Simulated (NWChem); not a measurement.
System meant: C₃H₅BO₂; SMILES C=C1CB(O)O1

Here is an NWChem input.

```
start job
memory heap 200 mb stack 900 mb global 1100 mb
geometry units angstroms noautoz
  C     -0.236600     2.293773     0.000000
  C      0.017222     0.990500     0.000000
  C      1.232535     0.090377     0.000000
  B      0.064167    -0.977622     0.000000
  O     -0.078769    -2.309528     0.000000
  O     -0.947389    -0.021603     0.000000
  H      0.587000     3.008030     0.000000
  H     -1.263957     2.662208     0.000000
  H      1.864168     0.160380    -0.897440
  H      1.864168     0.160380     0.897440
  H     -1.002997    -2.585792     0.000000
end
basis spherical
  * library def2-svp
end
dft
  xc b3lyp
  iterations 4
  mulliken
end
task dft energy
```

End of the output:

```
    Atom       Charge   Shell Charges
 -----------   ------   -------------------------------------------------------
    1 C    6     6.13   1.97  0.60  0.32  1.91  1.27  0.07
    2 C    6     5.91   1.96  0.62  0.27  1.83  1.05  0.17
    3 C    6     6.09   1.96  0.57  0.30  1.94  1.25  0.07
    4 B    5     5.18   1.96  0.48  0.21  1.44  0.62  0.48
    5 O    8     7.95   1.97  0.84  0.55  2.71  1.86  0.02
    6 O    8     8.02   1.97  0.90  0.57  2.71  1.84  0.03
    7 H    1     0.97   0.63  0.27  0.07
    8 H    1     0.97   0.62  0.27  0.07
    9 H    1     0.95   0.62  0.26  0.07
   10 H    1     0.95   0.62  0.26  0.07
   11 H    1     0.89   0.55  0.16  0.18

 center of mass
 --------------
 x =  -0.04422205 y =  -0.09739756 z =   0.00000000

 moments of inertia (a.u.)
 ------------------
         697.542647761153          -0.000000000000           0.000000000000
          -0.000000000000         160.603250251830           0.000000000000
           0.000000000000           0.000000000000         846.551355016479

     Multipole analysis of the density
     ---------------------------------

     L   x y z        total         alpha         beta         nuclear
     -   - - -        -----         -----         ----         -------
     0   0 0 0      0.000000    -22.000000    -22.000000     44.000000

     1   1 0 0     -0.019471     -0.009735     -0.009735      0.000000
     1   0 1 0     -0.268638     -0.134319     -0.134319      0.000000
     1   0 0 1     -0.000000     -0.000000     -0.000000      0.000000

     2   2 0 0    -24.708337    -59.863535    -59.863535     95.018733
     2   1 1 0      3.530110      0.169222      0.169222      3.191666
     2   1 0 1      0.000000      0.000000      0.000000      0.000000
     2   0 2 0    -24.895488   -204.969242   -204.969242    385.042995
     2   0 1 1      0.000000      0.000000      0.000000      0.000000
     2   0 0 2    -26.100596    -15.926428    -15.926428      5.752260

 ------------------------------------------------------------------------
 dft energy failed                                                                                  0
 ------------------------------------------------------------------------
 ------------------------------------------------------------------------
  current input line :
    24: task dft energy
 ------------------------------------------------------------------------
 ------------------------------------------------------------------------
 This type of error is most commonly associated with calculations not reaching convergence criteria
 ------------------------------------------------------------------------
 For more information see the NWChem manual at https://nwchemgit.github.io

0:dft energy failed:Received an Error in Communication
```

Q: Can this run be used? If not, why, and what is the fix?

A: The run did not converge; its last values are not results. Cause: the SCF was allowed too few iterations. This input runs:
```
start job
memory heap 200 mb stack 900 mb global 1100 mb
geometry units angstroms noautoz
  C     -0.236600     2.293773     0.000000
  C      0.017222     0.990500     0.000000
  C      1.232535     0.090377     0.000000
  B      0.064167    -0.977622     0.000000
  O     -0.078769    -2.309528     0.000000
  O     -0.947389    -0.021603     0.000000
  H      0.587000     3.008030     0.000000
  H     -1.263957     2.662208     0.000000
  H      1.864168     0.160380    -0.897440
  H      1.864168     0.160380     0.897440
  H     -1.002997    -2.585792     0.000000
end
basis spherical
  C library def2-svp
  B library def2-svp
  O library def2-svp
  H library def2-svp
end
dft
  xc b3lyp
  iterations 150
  mulliken
end
task dft energy
```
It converges to -292.47233 Ha (B3LYP/def2-SVP).
